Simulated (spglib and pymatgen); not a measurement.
Cs4BiSbCl12: tetragonal, a = 10.8443 Å, b = 10.8443 Å, c = 21.7798 Å, α = 90.00°, β = 90.00°, γ = 90.00°.

Problem. Give the spacings of the planes (032) and (-1 3 1) and the angle between them.

Solution. d(032) = 3.431 Å, d(-1 3 1) = 3.388 Å, angle between normals 20.2°; both lie in the zone [-3 -2 3].

Problem. Compute d for (332) and (-2 2 3) and their interplanar angle.

Solution. d(332) = 2.488 Å, d(-2 2 3) = 3.390 Å, angle between normals 83.9°; both lie in the zone [5 -13 12].

Problem. Give the spacings of the planes (113) and (-1 1 0) and the angle between them.

Solution. d(113) = 5.272 Å, d(-1 1 0) = 7.668 Å, angle between normals 90.0°; both lie in the zone [-3 -3 2].

Coordinates from mp-23583 of the Materials Project (computed, not measured). Worked out with spglib and pymatgen to 0.01 Å.
